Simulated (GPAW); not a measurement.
**Al2Te2 monolayer: simulated STM images**

Aim: Tersoff-Hamann images of Al2Te2 monolayer at several biases.

Calculated with GPAW 26.7.0; GPAW, PAW setups; layer in a repeated cell with vacuum, relaxation of atoms and in-plane cell, in the first sound run; inputs show where later runs differ.

## Step 1: The starting structure

The cell holds 4 atoms: 2 Te and 2 Al. Its edges and angles: a = 4.087 Å, b = 4.087 Å, c = 22.697 Å, α = 90.0°, β = 90.0°, γ = 120.0°. Vacuum lies along c.

## Step 2: Relaxing the atoms

Forces are removed first; all later runs use this geometry.

Contents of run.py:

```python
import json
import numpy as np
from ase import Atoms
from ase.filters import FrechetCellFilter
from ase.optimize import BFGS
from gpaw import GPAW, PW

slab = Atoms(
    ['Te', 'Al', 'Al', 'Te'],
    positions=[
        [-0.00000, 2.35975, 9.00000],
        [0.00000, 0.00000, 10.13842],
        [0.00000, 0.00000, 12.55842],
        [-0.00000, 2.35975, 13.69684]],
    cell=[[4.0872, 0.0, 0.0], [-2.0436, 3.53962, 0.0], [0.0, 0.0, 22.6968]],
    pbc=[True, True, True])

slab.calc = GPAW(mode=PW(600), xc='PBE', kpts={'size': (9, 9, 1), 'gamma': True},
                 occupations={'name': 'fermi-dirac', 'width': 0.05}, nbands='200%',
                 convergence={'density': 1e-05}, maxiter=200,
                 symmetry={'tolerance': 1e-3}, txt='slab.txt')
result = {}
# The in-plane cell is free; stress needs a cell that repeats along all three vectors
path = []
opt = BFGS(FrechetCellFilter(slab, mask=[1, 1, 0, 0, 0, 1]), maxstep=0.2)
opt.attach(lambda: path.append((slab.get_potential_energy(), slab.positions.tolist(), slab.get_forces().tolist())))
result['relaxed'] = bool(opt.run(fmax=0.02, steps=45))
result['path'] = path
result['cell'] = slab.cell.tolist()
print('in-plane lattice', slab.cell.cellpar().round(4)[[0, 1, 5]])
energy = slab.get_potential_energy()
fermi = slab.calc.get_fermi_level()
v = slab.calc.get_electrostatic_potential().mean((0, 1)) - fermi
n = slab.calc.get_pseudo_density().mean((0, 1))
L = slab.cell[2, 2]
z = np.arange(len(v)) * L / len(v)
low, high = slab.positions[:, 2].min(), slab.positions[:, 2].max()
below, above = np.interp([low - 6.8, high + 6.8], z, v)
slopes = [np.interp(x, z, np.gradient(v, z)) for x in (low - 6.8, high + 6.8)]
eps = np.array([[slab.calc.get_eigenvalues(k, s) for k in range(len(slab.calc.get_ibz_k_points()))]
                for s in range(slab.calc.get_number_of_spins())]) - fermi
top, bottom = eps[eps < 0].max(), eps[eps > 0].min()
dipole = slab.get_dipole_moment()[2]
print(f'energy {energy:.4f} eV, Fermi level {fermi:.4f} eV, dipole {dipole:.5f} e A')
print(f'potential 6.8 A off the faces, from the Fermi level: lower {below:.4f} eV, upper {above:.4f} eV')
print(f'slope of the potential there: lower {slopes[0]:.5f}, upper {slopes[1]:.5f} eV/A')
print(f'nearest levels on the mesh: {top:.4f} and {bottom:.4f} eV')
print('magnetic moment', round(slab.get_magnetic_moment(), 3))
result.update(energy=energy, fermi=fermi, dipole=dipole, below=below, above=above, slopes=slopes, edges=[top, bottom],
              z=z.tolist(), v=v.tolist(), n=n.tolist(), positions=slab.positions.tolist(),
              forces=slab.get_forces(apply_constraint=False).tolist(), moments=slab.get_magnetic_moments().tolist())
json.dump(result, open('result.json', 'w'))
```

Command:

```bash
> OMP_NUM_THREADS=1 OPENBLAS_NUM_THREADS=1 python run.py
```

Log:

```text
Step          Energy          fmax
BFGS:    0      -15.143989        1.027081
BFGS:    1      -15.186725        0.909627
BFGS:    2      -15.353458        0.443228
BFGS:    3      -15.363539        0.342590
BFGS:    4      -15.372531        0.245393
BFGS:    5      -15.377057        0.208535
BFGS:    6      -15.380263        0.154467
BFGS:    7      -15.383838        0.223638
BFGS:    8      -15.388879        0.230149
BFGS:    9      -15.392560        0.132103
BFGS:   10      -15.393630        0.029640
BFGS:   11      -15.393740        0.003441
in-plane lattice [  4.1125   4.1125 120.    ]
energy -15.3937 eV, Fermi level -1.0911 eV, dipole -0.00018 e A
potential 6.8 A off the faces, from the Fermi level: lower 4.4216 eV, upper 4.4206 eV
slope of the potential there: lower 0.00032, upper 0.00020 eV/A
nearest levels on the mesh: -0.9487 and 0.9215 eV
magnetic moment 0.0
```

Elapsed: 4.3 min, on 1 thread of INTEL XEON PLATINUM 8581C at 2.30GHz (Emerald Rapids), shared host; peak memory 0.41 GiB.

This step gave:

```
dipole along the normal                    : -1.76e-4 e·Å
levels nearest the Fermi level on the mesh : -0.9487, 0.9215 eV from the Fermi level
```

Electrostatic potential energy of an electron (without an applied field's), less the Fermi level, planar mean against z:

z (Å), electrostatic potential energy of an electron (without an applied field's), less the Fermi level, planar mean (eV) and a bar from the least value:
```
        0        4.4 ##############################
        1        4.4 ##############################
        2        4.4 ##############################
        3        4.4 ##############################
        4        4.4 ##############################
        5        4.4 ##############################
        6        4.4 ##############################
        7        4.1 #############################
        8       -1.0 #####################
        9      -13.8 ##
       10       -7.4 ###########
       11        1.4 #########################
       12       -0.9 ######################
       13       -6.8 ############
       14      -14.8 
       15        2.0 ##########################
       16        4.3 ##############################
       17        4.4 ##############################
       18        4.4 ##############################
       19        4.4 ##############################
       20        4.4 ##############################
       21        4.4 ##############################
       22        4.4 ##############################
```

The pseudo valence density, planar mean oscillates, so the rows of the table below give means over windows of 1.18 Å about each position, cut where the curve ends. Its maxima inside the range that stand out by 2 % of the span (Å: e/Å³): 8.2: 0.229, 9.4: 0.295, 13.3: 0.295, 14.5: 0.229. Its minima: 8.7: 0.101, 11.4: 0.0810, 14.0: 0.101.

Pseudo valence density, planar mean against z; means over each step:

z (Å), pseudo valence density, planar mean (e/Å³) and a bar:
```
     4.13      0.000 
     5.31      0.000 
     6.49      0.006 #
     7.67      0.105 ###############
     8.85      0.199 ############################
    10.03      0.157 ######################
    11.21      0.085 ############
    12.39      0.118 #################
    13.57      0.212 ##############################
    14.75      0.146 #####################
    15.93      0.012 ##
    17.11      0.000 
    18.29      0.000
```

The relaxation lowered the energy of the cell by 0.250 eV (energies extrapolated to zero smearing; the optimiser's log prints free energies). The largest force left on a free atom is 7.0e-4 eV/Å.

## Step 3: The slab's potential

The work function is the vacuum plateau of the electrostatic potential less the Fermi level; a dipole layer lets the two faces have plateaus of their own.

This step: GPAW, PAW setups; slab in vacuum (GPAW 26.7.0).

The cell differs from the one that the last finished run ended in (c 22.697 → 23.138 Å).

Contents of run.py:

```python
import json
import numpy as np
from ase import Atoms
from ase.dft.stm import STM
from gpaw import GPAW, PW

slab = Atoms(
    ['Te', 'Al', 'Al', 'Te'],
    positions=[
        [-0.00000, 2.37437, 9.00000],
        [-0.00000, -0.00000, 10.28160],
        [-0.00000, 0.00000, 12.85654],
        [-0.00000, 2.37437, 14.13814]],
    cell=[[4.11253, 0.0, 0.0], [-2.05626, 3.56155, 0.0], [0.0, 0.0, 23.1381]],
    pbc=[True, True, False])

slab.calc = GPAW(mode=PW(400), xc='PBE', kpts={'size': (9, 9, 1), 'gamma': True},
                 occupations={'name': 'fermi-dirac', 'width': 0.05}, nbands='200%',
                 convergence={'density': 1e-05}, maxiter=200,
                 poissonsolver={'dipolelayer': 'xy'},
                 symmetry={'tolerance': 1e-3}, txt='slab.txt')
result = {}
energy = slab.get_potential_energy()
fermi = slab.calc.get_fermi_level()
v = slab.calc.get_electrostatic_potential().mean((0, 1)) - fermi
n = slab.calc.get_pseudo_density().mean((0, 1))
L = slab.cell[2, 2]
z = np.arange(len(v)) * L / len(v)
low, high = slab.positions[:, 2].min(), slab.positions[:, 2].max()
below, above = np.interp([low - 6.8, high + 6.8], z, v)
slopes = [np.interp(x, z, np.gradient(v, z)) for x in (low - 6.8, high + 6.8)]
eps = np.array([[slab.calc.get_eigenvalues(k, s) for k in range(len(slab.calc.get_ibz_k_points()))]
                for s in range(slab.calc.get_number_of_spins())]) - fermi
top, bottom = eps[eps < 0].max(), eps[eps > 0].min()
dipole = slab.get_dipole_moment()[2]
print(f'energy {energy:.4f} eV, Fermi level {fermi:.4f} eV, dipole {dipole:.5f} e A')
print(f'potential 6.8 A off the faces, from the Fermi level: lower {below:.4f} eV, upper {above:.4f} eV')
print(f'slope of the potential there: lower {slopes[0]:.5f}, upper {slopes[1]:.5f} eV/A')
print(f'nearest levels on the mesh: {top:.4f} and {bottom:.4f} eV')
print('magnetic moment', round(slab.get_magnetic_moment(), 3))
result.update(energy=energy, fermi=fermi, dipole=dipole, below=below, above=above, slopes=slopes, edges=[top, bottom],
              z=z.tolist(), v=v.tolist(), n=n.tolist(), positions=slab.positions.tolist(),
              forces=slab.get_forces(apply_constraint=False).tolist(), moments=slab.get_magnetic_moments().tolist())

# Images need the states of the whole zone, up to time reversal
slab.calc = slab.calc.fixed_density(symmetry={'point_group': False}, txt='states.txt', nbands='260%',
                                    convergence={'bands': 'CBM+0.8'})
stm = STM(slab)
result['stm'] = []
for bias in [-0.5, 0.5]:
    height = high + 3.0
    current = stm.get_averaged_current(bias, height)
    x, y, h = stm.scan(bias, current)
    i, f = divmod(height / L * stm.ldos.shape[2], 1)
    I = abs((1 - f) * stm.ldos[:, :, int(i)] + f * stm.ldos[:, :, int(i) + 1])
    print(f'bias {bias} V: mean current at 3.0 A {current:.4e}, corrugation {np.ptp(h):.4f} A')
    result['stm'].append(dict(bias=bias, current=current, h=(h - high).tolist(), I=I.tolist()))
json.dump(result, open('result.json', 'w'))
```

Log:

```text
energy -15.3708 eV, Fermi level -1.1543 eV, dipole -0.00019 e A
potential 6.8 A off the faces, from the Fermi level: lower 4.4238 eV, upper 4.4179 eV
slope of the potential there: lower 0.00006, upper -0.00006 eV/A
nearest levels on the mesh: -0.9482 and 0.9216 eV
magnetic moment 0.0
bias -0.5 V: mean current at 3.0 A 0.0000e+00, corrugation 0.0000 A
bias 0.5 V: mean current at 3.0 A 0.0000e+00, corrugation 0.0000 A
```

Run time: 41 s. Hardware: 1 thread; peak memory 0.41 GiB.

Numbers from this step:

```yaml
dipole_along_the_normal: -1.89e-4 e·Å
levels_nearest_the_fermi_level_on_the_mesh: -0.9482, 0.9216 eV from the Fermi level
upper_work_function: 4.418 eV
lower_work_function: 4.424 eV
upper_ionisation_energy: 5.366 eV
```

The electrostatic potential energy of an electron (without an applied field's), less the Fermi level, planar mean by z:

| z (Å) | electrostatic potential energy of an electron (without an applied field's), less the Fermi level, planar mean (eV) |
| --- | --- |
| 0 | 4.42 |
| 1 | 4.42 |
| 2 | 4.42 |
| 3 | 4.42 |
| 4 | 4.42 |
| 5 | 4.42 |
| 6 | 4.41 |
| 7 | 4.23 |
| 8 | 1.35 |
| 9 | -15.4 |
| 10 | -7.01 |
| 11 | -0.157 |
| 12 | 0.900 |
| 13 | -7.35 |
| 14 | -14.8 |
| 15 | 0.0290 |
| 16 | 4.13 |
| 17 | 4.40 |
| 18 | 4.42 |
| 19 | 4.42 |
| 20 | 4.42 |
| 21 | 4.42 |
| 22 | 4.42 |
| 23 | 4.42 |

The pseudo valence density, planar mean oscillates, so the rows of the table below give means over windows of 1.07 Å about each position, cut where the curve ends. Its maxima inside the range that stand out by 2 % of the span (Å: e/Å³): 8.6: 0.225, 9.6: 0.294, 13.5: 0.294, 14.6: 0.225. Its minima: 9.0: 0.101, 11.6: 0.0808, 14.1: 0.101.

Pseudo valence density, planar mean against z; means over each step:

| z (Å) | pseudo valence density, planar mean (e/Å³) |
| --- | --- |
| 4.81 | 2.9e-5 |
| 5.88 | 5.4e-4 |
| 6.95 | 0.0106 |
| 8.02 | 0.128 |
| 9.09 | 0.195 |
| 10.16 | 0.168 |
| 11.23 | 0.0870 |
| 12.30 | 0.0953 |
| 13.37 | 0.228 |
| 14.44 | 0.172 |
| 15.51 | 0.0599 |
| 16.58 | 0.00352 |
| 17.65 | 1.8e-4 |
| 18.72 | 9.7e-6 |

The layer is gapped, so the Fermi level lies somewhere inside the gap, set by smearing and numerics, and these work functions are no property of the material; the band edges below the vacuum level are. The potential is flat to 5.8e-5 eV/Å where it is read, so the vacuum is wide enough. At -0.5 and 0.5 V the search found no usable constant-current contour near the set height, since the window lies inside the gap and carries no current, so the printed corrugation is no image; it is left out.

## Step 4: Summary of results

| Item | Value |
| --- | --- |
| work function, upper and lower face (Fermi level placed in the gap by the smearing) | 4.418 and 4.424 eV |
| ionisation energy from the upper face (highest filled level on the mesh) | 5.37 eV |
| electron affinity from the upper face (lowest empty Kohn-Sham level on the mesh) | 3.50 eV |
| dipole along the normal | -1.9e-4 e Å, near the numerical noise |

What this shows: With plane waves and PBE the ionisation energy from the upper face is 5.37 eV and the Kohn-Sham electron affinity 3.50 eV. The levels nearest the Fermi level on the mesh lie 1.87 eV apart, so the slab is gapped there: the smearing puts the Fermi level inside the gap, and from either face the ionisation energy is the work function plus 0.95 eV. Both are Kohn-Sham levels on the mesh, and semilocal gaps are too small, so the affinity tends to come out too large and the ionisation energy too small. With elements this heavy, spin-orbit coupling can move band edges by tenths of an eV. The layer's cell and atoms come from the relaxation; spin-orbit coupling and temperature are left out.

[Logs are printed without paths, hosts, clocks, repeated set-up lines and the standing remarks that a program may print on its own settings, such as how far it seeks lower states.]

[Hosts, paths, dates, database ids (printed as entryN), source tags and the programs' standing remarks are cut or masked in the printed files.]
